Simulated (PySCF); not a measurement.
Gas-phase reaction: WF6 + WO2F2 = 2 WOF4

Method: PySCF energies (xtb for GFN2) plus ideal-gas RRHO corrections (1 bar). † marks an energy on the PBE0/def2-TZVP geometry and frequencies; other levels use their own. MP2 freezes the core. All species are closed-shell singlets. W: scalar-relativistic def2 core potential, no spin-orbit coupling. WO2F2: computed as isolated molecules; such fragments, hydroxides, amides, oligomers or adducts are transient or little studied in the gas. MP2 isn't extrapolated to the basis-set limit; its ΔH°(298 K) is -91.2 kJ in def2-SVP and -86.0 kJ in def2-TZVPP. The harmonic model lacks anharmonicity and excited electronic states, which grow with temperature; levels with a mode under 35 cm⁻¹ are left out. Soft modes under 120 cm⁻¹ make the harmonic entropy rough for WOF4. Warning, point group unlike the PBE0 one: WO2F2 (GFN2-xTB).

ΔH° and ΔS° at 298 K: GFN2-xTB -29 kJ, -7 J/K; HF/def2-TZVP† -86 kJ, 8 J/K; MP2/def2-SVP† -91 kJ, 8 J/K.

With the heat capacities included, give log10 K (1 bar) at 500, 600, 1200, 2000, 2500 K from GFN2-xTB, HF/def2-TZVP†, MP2/def2-SVP†.


```json
[
 {"T (K)": "500", "GFN2-xTB": "2.6", "HF/def2-TZVP†": "9.4", "MP2/def2-SVP†": "10.0"},
 {"T (K)": "600", "GFN2-xTB": "2.1", "HF/def2-TZVP†": "7.9", "MP2/def2-SVP†": "8.4"},
 {"T (K)": "1200", "GFN2-xTB": "0.8", "HF/def2-TZVP†": "4.2", "MP2/def2-SVP†": "4.4"},
 {"T (K)": "2000", "GFN2-xTB": "0.3", "HF/def2-TZVP†": "2.7", "MP2/def2-SVP†": "2.8"},
 {"T (K)": "2500", "GFN2-xTB": "0.2", "HF/def2-TZVP†": "2.2", "MP2/def2-SVP†": "2.3"}
]
```
